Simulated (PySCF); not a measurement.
Gas-phase reaction: Al(CH₃)₂NH₂ + 2 (CH₃)₃N → AlH₃.NH₃ + 2 C₄H₁₀ (n-butane) + N₂

Energies from PySCF, thermal terms from the rigid-rotor harmonic-oscillator model, ideal gas at 1 bar. S°(298 K) at PBE0/def2-TZVP differs from the NASA 1993 table for C₄H₁₀ (n-butane) (-9 J/mol/K); whether the harmonic model or the table's entry is off was not settled. † marks an energy on the PBE0/def2-TZVP geometry and frequencies; other levels use their own. MP2 and CCSD(T) freeze the core. All species are closed-shell singlets. Adducts (AlH₃.NH₃) have no counterpoise correction, and HF, PBE, BLYP, B3LYP and PBE0 lack dispersion. Methyl groups turn as free rotors in Al(CH₃)₂NH₂. Al(CH₃)₂NH₂, AlH₃.NH₃: computed as isolated molecules; such fragments, hydroxides, amides, oligomers or adducts are transient or little studied in the gas. MP2 isn't extrapolated to the basis-set limit; its ΔH°(298 K) is -162.5 kJ in def2-SVP and -102.7 kJ in def2-TZVPP. CCSD(T) isn't extrapolated to the basis-set limit. The harmonic model lacks anharmonicity and excited electronic states, which grow with temperature; levels with a mode under 35 cm⁻¹ are left out. Internal rotation in (CH₃)₃N, C₄H₁₀ (n-butane) is treated as a harmonic vibration of one conformer, which makes the entropy rough.

```json
[
 {"level": "BLYP/def2-TZVP†", "ΔE electronic, kJ": "-83", "ΔH°(298 K), kJ": "-101", "ΔS°(298 K), J/K": "142", "ΔG°(2500 K), kJ": "-462"},
 {"level": "CCSD(T)/def2-SVP†", "ΔE electronic, kJ": "-148", "ΔH°(298 K), kJ": "-166", "ΔS°(298 K), J/K": "142", "ΔG°(2500 K), kJ": "-527"},
 {"level": "M06-2X/def2-TZVP†", "ΔE electronic, kJ": "-38", "ΔH°(298 K), kJ": "-56", "ΔS°(298 K), J/K": "142", "ΔG°(2500 K), kJ": "-417"},
 {"level": "MP2/def2-SVP†", "ΔE electronic, kJ": "-145", "ΔH°(298 K), kJ": "-162", "ΔS°(298 K), J/K": "142", "ΔG°(2500 K), kJ": "-524"},
 {"level": "MP2/def2-TZVPP†", "ΔE electronic, kJ": "-85", "ΔH°(298 K), kJ": "-103", "ΔS°(298 K), J/K": "142", "ΔG°(2500 K), kJ": "-464"},
 {"level": "PBE/def2-SVP", "ΔE electronic, kJ": "-57", "ΔH°(298 K), kJ": "-72", "ΔS°(298 K), J/K": "139", "ΔG°(2500 K), kJ": "-426"},
 {"level": "PBE/def2-TZVP†", "ΔE electronic, kJ": "-51", "ΔH°(298 K), kJ": "-69", "ΔS°(298 K), J/K": "142", "ΔG°(2500 K), kJ": "-430"},
 {"level": "PBE0/def2-SVP†", "ΔE electronic, kJ": "-55", "ΔH°(298 K), kJ": "-72", "ΔS°(298 K), J/K": "142", "ΔG°(2500 K), kJ": "-433"},
 {"level": "r2SCAN/def2-TZVP†", "ΔE electronic, kJ": "-50", "ΔH°(298 K), kJ": "-68", "ΔS°(298 K), J/K": "142", "ΔG°(2500 K), kJ": "-429"},
 {"level": "LDA/def2-TZVP†", "ΔE electronic, kJ": "35", "ΔH°(298 K), kJ": "17", "ΔS°(298 K), J/K": "142", "ΔG°(2500 K), kJ": "-344"},
 {"level": "ωB97X-V/def2-TZVP†", "ΔE electronic, kJ": "-74", "ΔH°(298 K), kJ": "-91", "ΔS°(298 K), J/K": "142", "ΔG°(2500 K), kJ": "-453"}
]
```
ΔH° is lowest at CCSD(T)/def2-SVP† and highest at LDA/def2-TZVP†. No reference value is set beside these.
